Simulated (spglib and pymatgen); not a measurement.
A powder of Nb3Br8 is trigonal.

Simulated powder pattern, Cu Kα, λ = 1.54184 Å (kinematic, ideal powder, no thermal factors, no anomalous dispersion; the 18 strongest lines at most, above 1 %, up to 2θ = 90°):

| 2θ (°) | I/Imax (%) |
|---|---|
| 12.93 | 68 |
| 14.46 | 21 |
| 26.02 | 14 |
| 30.15 | 17 |
| 30.86 | 27 |
| 32.70 | 100 |
| 36.33 | 24 |
| 37.74 | 7.8 |
| 38.72 | 7.8 |
| 40.79 | 18 |
| 42.44 | 19 |
| 44.55 | 9.0 |
| 47.73 | 31 |
| 51.09 | 34 |
| 53.52 | 8.3 |
| 58.22 | 14 |
| 61.99 | 12 |
| 77.14 | 12 |

Problem. Index the lines and give the lattice centring and cell parameters.

Solution. Centring R, a = b = 7.151 Å, c = 41.093 Å, α = β = 90.00°, γ = 120.00°. Lines: 12.93° (0006), 14.46° (1 0 -1 1), 26.02° (0 0 0 12)+(1 0 -1 10), 30.15° (0 2 -2 4), 30.86° (2 0 -2 5), 32.70° (0 2 -2 7), 36.33° (0 2 -2 10)+(1 1 -2 12), 37.74° (2 0 -2 11), 38.72° (1 2 -3 2), 40.79° (0 2 -2 13), 42.44° (2 0 -2 14)+(1 2 -3 8), 44.55° (2 1 -3 10), 47.73° (2 0 -2 17), 51.09° (2 2 -4 0), 53.52° (0 0 0 24), 58.22° (2 2 -4 12)+(1 3 -4 10), 61.99° (4 0 -4 7), 77.14° (2 2 -4 24)+(0 4 -4 20). The structure behind the pattern has space group R-3m, hexagonal axes (No. 166); the lines alone need not fix it.

Structure: Materials Project mp-27771, relaxed with DFT. Worked out with spglib and pymatgen to 0.01 Å.
